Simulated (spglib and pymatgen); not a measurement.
# Sr2NiIrO6: a form to analyse

Space group I4/m (No. 87); a = 5.608 Å, b = 5.608 Å, c = 8.031 Å, α = 90.00°, β = 90.00°, γ = 90.00°

```tsv
atom	site	symmetry	x	y	z
Sr	4d	-4..	0.0000	0.5000	0.2500
Ni	2a	4/m..	0.0000	0.0000	0.0000
Ir	2b	4/m..	0.0000	0.0000	0.5000
O	4e	4..	0.0000	0.0000	0.2565
O	8h	m..	0.2896	0.2228	0.0000
```

Which lines does a powder of this crystal give with neutron radiation (λ = 1.5401 Å)?

Simulated powder pattern, neutron, λ = 1.5401 Å (kinematic, ideal powder, no thermal factors, coherent scattering alone; the 30 strongest lines at most, above 1 %, up to 2θ = 90°):

| 2θ (°) | d (Å) | I/Imax (%) | hkl |
|---|---|---|---|
| 22.11 | 4.015 | 14 | (002) |
| 22.39 | 3.966 | 24 | (110) |
| 31.68 | 2.821 | 41 | (112) |
| 31.88 | 2.804 | 26 | (200) |
| 37.53 | 2.394 | 10 | (211)+(121) |
| 39.14 | 2.299 | 37 | (202) |
| 45.11 | 2.008 | 52 | (004) |
| 45.71 | 1.983 | 90 | (220) |
| 49.76 | 1.830 | 6.5 | (213)+(123) |
| 50.92 | 1.791 | 10 | (114) |
| 51.33 | 1.778 | 7.2 | (222) |
| 51.47 | 1.773 | 15 | (130)+(310) |
| 56.29 | 1.632 | 19 | (204) |
| 56.68 | 1.622 | 40 | (132)+(312) |
| 60.57 | 1.527 | 3.7 | (231)+(321) |
| 66.16 | 1.411 | 100 | (224) |
| 66.63 | 1.402 | 44 | (400) |
| 69.41 | 1.353 | 3.8 | (125)+(215) |
| 70.09 | 1.341 | 12 | (411)+(141) |
| 70.81 | 1.329 | 19 | (134)+(314) |
| 74.78 | 1.268 | 10 | (116) |
| 75.66 | 1.256 | 4.8 | (332) |
| 75.77 | 1.254 | 21 | (420)+(240) |
| 78.85 | 1.213 | 10 | (413)+(143) |
| 79.21 | 1.208 | 12 | (206) |
| 80.08 | 1.197 | 13 | (242)+(422) |
| 84.12 | 1.149 | 66 | (404) |
| 87.77 | 1.111 | 6.8 | (431)+(341) |
| 87.92 | 1.109 | 3.7 | (226) |
| 88.88 | 1.100 | 3.7 | (510)+(150) |

Structure: Materials Project mp-1078518, relaxed with DFT. By spglib and pymatgen, symprec 0.01 Å.
